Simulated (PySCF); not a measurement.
Gas-phase reaction: 3 Al(CH₃)₂NH₂ + 2 C₃H₃ (propargyl) → 3 Al(CH₃)₃ + 3 HNC

Computed with PySCF and rigid-rotor harmonic-oscillator thermochemistry at 1 bar. † marks an energy on the PBE0/def2-TZVP geometry and frequencies; other levels use their own. MP2 and CCSD(T) freeze the core. 6-31G* has spherical d functions here. Open shells (unrestricted): C₃H₃ (propargyl) (multiplicity 2); the rest are closed-shell singlets. Methyl groups turn as free rotors in Al(CH₃)₂NH₂, Al(CH₃)₃. Al(CH₃)₂NH₂: computed as isolated molecules; such fragments, hydroxides, amides, oligomers or adducts are transient or little studied in the gas. MP2 isn't extrapolated to the basis-set limit; its ΔH°(298 K) is -12.9 kJ in def2-SVP and 31.6 kJ in def2-TZVPP. CCSD(T) isn't extrapolated to the basis-set limit. The harmonic model lacks anharmonicity and excited electronic states, which grow with temperature; levels with a mode under 35 cm⁻¹ are left out. Warning, large T1 diagnostic: C₃H₃ (propargyl) (CCSD(T)/def2-SVP†). Warning, spin contamination: C₃H₃ (propargyl) (CCSD(T)/def2-SVP†, HF/6-31G*, MP2/def2-SVP†).

```
level               ΔE electronic, kJ  ΔH°(298 K), kJ  ΔS°(298 K), J/K  ΔG°(600 K), kJ
------------------  -----------------  --------------  ---------------  --------------
BLYP/def2-TZVP†                   128             112              118              42
CCSD(T)/def2-SVP†                  45              29              118             -40
HF/6-31G*                          96              88              115              21
MP2/def2-SVP†                       3             -13              118             -83
PBE0/def2-QZVP†                   165             149              118              79
ωB97X-V/def2-TZVP†                 93              78              118               8
```
ΔH° is lowest at MP2/def2-SVP† and highest at PBE0/def2-QZVP†. No reference value is set beside these.
